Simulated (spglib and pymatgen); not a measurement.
Space group Pnma (No. 62); a = 7.148 Å, b = 6.924 Å, c = 5.430 Å, α = β = γ = 90.00°

```tsv
atom	site	symmetry	x	y	z
Lu	4c	.m.	0.0253	0.2500	0.8635
Si	4c	.m.	0.3810	0.2500	0.1343
Pt	8d	1	0.1841	0.0498	0.4096
```

Problem. What layers does a cut along (100) meet, and what is the surface unit cell?

Solution. Surface mesh 5.430 Å × 6.924 Å, angle 90.0°, area 37.60 Å². The stacking repeats (up to a lateral shift) every 7.148 Å. Layers (atoms within 0.1 Å grouped), per mesh:

| layer | height (Å) | atoms | gap to next (Å) |
|---|---|---|---|
| 1 | 0.00 | Pt2 | 0.47 |
| 2 | 0.47 | Si | 0.67 |
| 3 | 1.14 | Lu | 0.36 |
| 4 | 1.50 | Lu | 0.67 |
| 5 | 2.17 | Si | 0.47 |
| 6 | 2.63 | Pt2 | 0.94 |
| 7 | 3.57 | Pt2 | 0.47 |
| 8 | 4.04 | Si | 0.67 |
| 9 | 4.71 | Lu | 0.36 |
| 10 | 5.07 | Lu | 0.67 |
| 11 | 5.74 | Si | 0.47 |
| 12 | 6.21 | Pt2 | 0.94 |

The structure is the DFT-relaxed one (GGA, GGA+U or r2SCAN) of Materials Project entry mp-1105597. By spglib and pymatgen, symprec 0.01 Å.
